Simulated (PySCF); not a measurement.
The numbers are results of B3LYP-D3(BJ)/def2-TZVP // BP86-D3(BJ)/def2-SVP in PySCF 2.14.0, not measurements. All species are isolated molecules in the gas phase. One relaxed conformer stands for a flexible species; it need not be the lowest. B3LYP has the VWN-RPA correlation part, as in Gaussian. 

Reference species: [Cd(F)(Cl)] (neutral, multiplicity 1).

| Quantity | Value |
|---|---|
| mean distance from the central atom to its bonded neighbours | 2.108 Å |
| charge on the central atom (Mulliken) | 0.95 e |

Changed species: [Cd(F)(OCH3)] (Y = OCH3; the reference has Y = Cl).

Q: Give the shifts of the mean distance from the central atom to its bonded neighbours and charge on the central atom (Mulliken).

A: the mean distance from the central atom to its bonded neighbours drops by 0.151 Å, to 1.957 Å; the charge on the central atom (Mulliken) stays essentially unchanged.
